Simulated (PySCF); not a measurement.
Gas-phase reaction: 2 Si₂H₆ = 2 Si₂H₅ + H₂

Computed with PySCF and rigid-rotor harmonic-oscillator thermochemistry at 1 bar. † marks an energy on the PBE0/def2-TZVP geometry and frequencies; other levels use their own. MP2 and CCSD(T) freeze the core. Open shells (unrestricted): Si₂H₅ (multiplicity 2); the rest are closed-shell singlets. Si₂H₅: computed as isolated molecules; such fragments, hydroxides, amides, oligomers or adducts are transient or little studied in the gas. MP2 isn't extrapolated to the basis-set limit; its ΔH°(298 K) is 298.9 kJ in def2-SVP and 305.3 kJ in def2-TZVPP. CCSD(T) isn't extrapolated to the basis-set limit; its ΔH°(298 K) is 299.6 kJ in def2-SVP and 304.1 kJ in def2-TZVPP. The harmonic model lacks anharmonicity and excited electronic states, which grow with temperature; levels with a mode under 35 cm⁻¹ are left out. Internal rotation in Si₂H₆, Si₂H₅ is treated as a harmonic vibration of one conformer, which makes the entropy rough.

```
level               ΔE electronic, kJ  ΔH°(298 K), kJ  ΔS°(298 K), J/K  ΔG°(1400 K), kJ
------------------  -----------------  --------------  ---------------  ---------------
BLYP/def2-TZVP†                   297             282              166               41
CCSD(T)/def2-SVP†                 314             300              166               58
M06-2X/def2-TZVP†                 307             292              166               51
MP2/def2-SVP†                     314             299              166               57
PBE/def2-SVP                      307             292              168               50
PBE0/def2-QZVP†                   306             291              166               50
r2SCAN/def2-TZVP†                 293             279              166               37
ωB97M-V/def2-TZVP†                332             317              166               76
```
ΔH° is lowest at r2SCAN/def2-TZVP† and highest at ωB97M-V/def2-TZVP†. No reference value is set beside these.
